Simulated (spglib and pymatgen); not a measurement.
Space group F-43m (No. 216); a = b = c = 13.373 Å, α = β = γ = 90.00°

```
atom  site  symmetry       x       y       z
----  ----  --------  ------  ------  ------
Tm     16e       .3m  0.6545  0.6545  0.6545
Tm     24f      2.mm  0.0000  0.0000  0.1871
Tm     24g      2.mm  0.0637  0.2500  0.2500
Mg     16e       .3m  0.4211  0.4211  0.4211
Ni     16e       .3m  0.3582  0.3582  0.8581
```

**Question.** What layers does a cut along (110) meet, and what is the surface unit cell?

**Answer.** Surface mesh 9.456 Å × 13.373 Å, angle 90.0°, area 126.46 Å². The stacking repeats (up to a lateral shift) every 4.728 Å. Layers (atoms within 0.1 Å grouped), per mesh:

```json
[
 {"layer": "1", "height (Å)": "0.00", "atoms": "Mg2 Ni2 Tm6", "gap to next (Å)": "1.49"},
 {"layer": "2", "height (Å)": "1.49", "atoms": "Mg", "gap to next (Å)": "0.28"},
 {"layer": "3", "height (Å)": "1.77", "atoms": "Tm5", "gap to next (Å)": "0.27"},
 {"layer": "4", "height (Å)": "2.05", "atoms": "Ni", "gap to next (Å)": "0.64"},
 {"layer": "5", "height (Å)": "2.68", "atoms": "Ni", "gap to next (Å)": "0.27"},
 {"layer": "6", "height (Å)": "2.95", "atoms": "Tm5", "gap to next (Å)": "0.28"},
 {"layer": "7", "height (Å)": "3.24", "atoms": "Mg", "gap to next (Å)": "1.49"}
]
```

The structure is the DFT-relaxed one (GGA, GGA+U or r2SCAN) of Materials Project entry mp-1208029. Worked out with spglib and pymatgen to 0.01 Å.
